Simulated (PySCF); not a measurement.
Gas-phase reaction: 4 BF(OH)₂ + BHF₂ → 3 HBO₂ + H₂ + 2 BF₃.H₂O

Energies from PySCF (xtb for GFN2), thermal terms from the rigid-rotor harmonic-oscillator model, ideal gas at 1 bar. † marks an energy on the PBE0/def2-TZVP geometry and frequencies; other levels use their own. MP2 freezes the core. All species are closed-shell singlets. B3LYP is the form with VWN-RPA correlation. Adducts (BF₃.H₂O) have no counterpoise correction, and HF, PBE, BLYP, B3LYP and PBE0 lack dispersion. BF(OH)₂, BF₃.H₂O: computed as isolated molecules; such fragments, hydroxides, amides, oligomers or adducts are transient or little studied in the gas. MP2 isn't extrapolated to the basis-set limit; its ΔH°(298 K) is 425.6 kJ in def2-SVP and 458.4 kJ in def2-TZVPP. The harmonic model lacks anharmonicity and excited electronic states, which grow with temperature; levels with a mode under 35 cm⁻¹ are left out. Internal rotation in BF(OH)₂, BF₃.H₂O is treated as a harmonic vibration of one conformer, which makes the entropy rough.

ΔH° and ΔS° at 298 K: B3LYP/def2-TZVP† 463 kJ, 152 J/K; BLYP/def2-TZVP† 417 kJ, 152 J/K; GFN2-xTB 287 kJ, 154 J/K; MP2/def2-SVP† 426 kJ, 152 J/K.

Question: With the heat capacities included, give log10 K (1 bar) at 600, 800, 1200, 2000, 2500 K from B3LYP/def2-TZVP†, BLYP/def2-TZVP†, GFN2-xTB, MP2/def2-SVP†.

Answer: 
```json
[
 {"T (K)": "600", "B3LYP/def2-TZVP†": "-32.0", "BLYP/def2-TZVP†": "-27.9", "GFN2-xTB": "-16.6", "MP2/def2-SVP†": "-28.7"},
 {"T (K)": "800", "B3LYP/def2-TZVP†": "-21.7", "BLYP/def2-TZVP†": "-18.7", "GFN2-xTB": "-10.2", "MP2/def2-SVP†": "-19.2"},
 {"T (K)": "1200", "B3LYP/def2-TZVP†": "-11.4", "BLYP/def2-TZVP†": "-9.3", "GFN2-xTB": "-3.7", "MP2/def2-SVP†": "-9.7"},
 {"T (K)": "2000", "B3LYP/def2-TZVP†": "-3.2", "BLYP/def2-TZVP†": "-1.9", "GFN2-xTB": "1.4", "MP2/def2-SVP†": "-2.2"},
 {"T (K)": "2500", "B3LYP/def2-TZVP†": "-0.7", "BLYP/def2-TZVP†": "0.2", "GFN2-xTB": "2.9", "MP2/def2-SVP†": "0.1"}
]
```
